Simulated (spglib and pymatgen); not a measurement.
```
CELL_PARAMETERS angstrom
      2.03272     1.17359     3.71659
     -2.03272     1.17359     3.71659
      0.00000    -2.34718     3.71659
ATOMIC_POSITIONS crystal
  Sb 0.77090 0.77090 0.77090
  As 0.22910 0.22910 0.22910
```

Task: Give the reciprocal lattice vectors (with 2π) and the volume of the Brillouin zone.

Result: rows in 1/Å:
```
 1.5455   0.8923   0.5635
-1.5455   0.8923   0.5635
 0.0000  -1.7846   0.5635
```

Zone volume 4.663 Å⁻³.

Task: How many irreducible k-points remain of a Γ-centred 10×10×10 mesh, with time reversal?

Result: 116 of 1000.

Structure: Materials Project mp-1219457, relaxed with DFT. Analysis: spglib and pymatgen, 0.01 Å.
